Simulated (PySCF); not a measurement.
Gas-phase reaction: 4 Sb(CH3)3 → 4 SbH3 + 3 C4H8 (trans-2-butene)

Energies from PySCF, thermal terms from the rigid-rotor harmonic-oscillator model, ideal gas at 1 bar. † marks an energy on the PBE0/def2-TZVP geometry and frequencies. MP2 freezes the core. All species are closed-shell singlets. Sb: scalar-relativistic def2 core potential, no spin-orbit coupling. MP2 isn't extrapolated to the basis-set limit.

ωB97M-V/def2-TZVP† gives ΔH°(298 K) = 392 kJ.

Q: What do PBE0/def2-SVP†, MP2/def2-SVP†, r2SCAN/def2-TZVP† give?

A: PBE0/def2-SVP†: 296 kJ; MP2/def2-SVP†: 307 kJ; r2SCAN/def2-TZVP†: 400 kJ. For scale, ΔH°(298 K) is 392 kJ at this level, 401 kJ at ωB97X-V/def2-TZVP†, and runs from 178 to 499 kJ over the 16 levels computed.
